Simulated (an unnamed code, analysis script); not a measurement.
# CrI2: bilinear and biquadratic exchange by hand

One moment of CrI2, with its lattice images, was turned under a lock. Fix two constants from two angles, and predict a withheld one.

Calculated with the unnamed code; LDA with U = 3.5 eV on Cr d (ortho-atomic projectors), PAW set soft_1 (files made for PBE).

### Step 1. Set-up

The structure is monoclinic, space group C2/m (No. 12). The conventional cell has a = 7.871 Å, b = 3.947 Å, c = 8.096 Å, α = 90.00°, β = 115.40°, γ = 90.00°. Cr has 6 I at 2.74 to 3.37 Å nearest. Nearest to I lie 3 Cr at 2.74 to 3.37 Å. Farther neighbours and most contacts between anions are not listed.

Coordinates:

```cif
data_structure
_symmetry_space_group_name_H-M 'C2/m'
_symmetry_Int_Tables_number 12
_cell_length_a 7.8709
_cell_length_b 3.9470
_cell_length_c 8.0964
_cell_angle_alpha 90.000
_cell_angle_beta 115.397
_cell_angle_gamma 90.000
_cell_volume 227.21
loop_
_atom_site_label
_atom_site_type_symbol
_atom_site_symmetry_multiplicity
_atom_site_Wyckoff_symbol
_atom_site_fract_x
_atom_site_fract_y
_atom_site_fract_z
_atom_site_occupancy
Cr1 Cr 2 a 0.00000 0.00000 0.00000 1
I1 I 4 i 0.27636 0.00000 0.77674 1
```

The cell comes from the Materials Project, a database of computed structures, and the real compound, where it exists, may take another one.

The cell of this run holds 6 atoms, 2 of them with a starting moment; values «a cell» refer to the cell of the run in question.

### Step 2. One of the runs

File input.yaml:

```yaml
crystal:
  lattice:
    - [3.935452, -1.973483, 0.0]
    - [7.870904, 3.946966, 0.0]
    - [-3.472495, 0.0, 7.313896]
  atoms:
    - { symbol: Cr, position: [0.0, 0.0, 0.0], spin: 3.75, spin_axis: [0.0, 0.0, 1.0] }
    - { symbol: Cr, position: [0.0, 0.5, 0.0], spin: 3.75, spin_axis: [0.0, 0.0, -1.0] }
    - { symbol: I, position: [0.276363, 0.1381815, 0.776738] }
    - { symbol: I, position: [0.276363, 0.6381815, 0.776738] }
    - { symbol: I, position: [0.723637, 0.3618185, 0.223262] }
    - { symbol: I, position: [0.723637, 0.8618185, 0.223262] }
kpoints:
  mp_grid: { grid: [5, 3, 3] }
hamiltonian:
  xc: lda
  hubbard:
    projectors: ortho-atomic
    sites: [{ species: Cr, l: d, u_eff: 3.5 }]
  pseudopotentials: { kind: paw, paw: { folder: soft_1 }, xc_functional: pbe }
scf:
  occupations: { method: fermi_dirac, width: 0.05 }
  max_iter: 120
  convergence: { dr2_threshold: 1.0e-08 }
basis:
  ecutwfc: 420.0
magnetization:
  noncollinear: true
magnetic_configurations:
  lock: { kind: ray, floor_fraction: 0.25 }
  seed: rotate
  angular_fan:
    site: 1
    rotation_axis: [0, 1, 0]
    angles_deg: [0, 15, 30, 60, 90, 120, 150, 180]
checkpoint:
  read: start
```

Started as:

```console
$ dft run input.yaml --threads 4 --pin off --max-ram 8192MiB --backend cpu --events-out ev --progress --plain --runs-dir out
```

Numbers of over 12 decimals in the logs are rounded to 6 here.

What it wrote:

```text
[...]
fan1.120                 converged     -36067.6649392                    -7.002     5.22e-4       1.04e-3      0    0     2
  fan1.150                 converged     -36067.6665967                    -8.660     2.98e-4       5.97e-4      0    0     2
  fan1.180                 converged     -36067.6671983                    -9.262    1.70e-13      3.40e-13      0    0     4
  no lower state was looked for behind 9 of the runs: none is made under a magnetisation constraint held to the close
[key lines of the parts left out:]
SCF converged after 2 iterations
Magnetization: |M| = 0.0000 μB,  M = (-0.0000, -0.0000, +0.0000) μB
Free energy (F): -36067.657936 eV
Fermi energy:    5.269093 eV
```

Elapsed: 5.9 min, on 4 threads of Arm Neoverse V2, shared host; peak memory 2 GiB.

### Step 3. The energies

The batch turns atom 1 of the input (counted from 0, Cr) about y, from the antiferromagnetic reference. Energies are those of the cell, corrected to the locked directions.

| angle θ (°) | E (meV) | turned moment (μB) |
| --- | --- | --- |
| 0 | 0.00 | 3.748 |
| 15 | -0.16 | 3.748 |
| 30 | ? | 3.749 |
| 60 | -2.37 | 3.752 |
| 90 | -4.70 | 3.756 |
| 120 | -7.00 | 3.760 |
| 150 | -8.66 | 3.763 |
| 180 | -9.26 | 3.764 |

Wanted: E at 30°.

### Step 4. Two constants

A bilinear term goes as cos θ and a biquadratic one as cos²θ, so E(θ) = A (1 − cos θ) + B sin²θ. At 180° the sine vanishes: A = E(180°)/2 = -9.26/2 = -4.630 meV. At 90°, E = A + B, so B = -4.70 − (-4.630) = -0.070 meV.

| θ (°) | from A and B (meV) | computed (meV) |
| --- | --- | --- |
| 15 | -0.16 | -0.16 |
| 60 | -2.37 | -2.37 |
| 120 | -7.00 | -7.00 |
| 150 | -8.66 | -8.66 |

At 30°: -4.630 × 0.1340 + (-0.070) × 0.2500 = -0.6378 meV.

### Step 5. Outcome

```yaml
a: -4.63 meV
b: -0.0700 meV
predicted_at_30: -0.638 meV
computed_at_30: -0.64 meV
```

**Reading.** The two constants predict -0.6378 meV, and the batch gave -0.64 meV. |B| is 1.5 % of |A|, so a Heisenberg term carries nearly all. A < 0: the reversed state lies lower than the reference. With two magnetic atoms a cell and E = −Σ J e·e over ordered pairs, A = 2 s J_sum with s = -1 for the reference, so the couplings of one atom to all images of the other sum to 2.31 meV. Couplings of the turned atom to its own images don't enter, and spin–orbit coupling is switched off. The collinear run carried on was not the lowest order.

[Logs and program files are shortened in this print: banners, set-up blocks, solver, clock and traceback lines can be left out without a mark of their own.]

[Logs are printed without paths, hosts, clocks, repeated set-up lines and the standing remarks that a program may print on its own settings, such as how far it seeks lower states.]

[Hosts, paths, dates, database ids (printed as entryN), source tags and the programs' standing remarks are cut or masked in the printed files.]
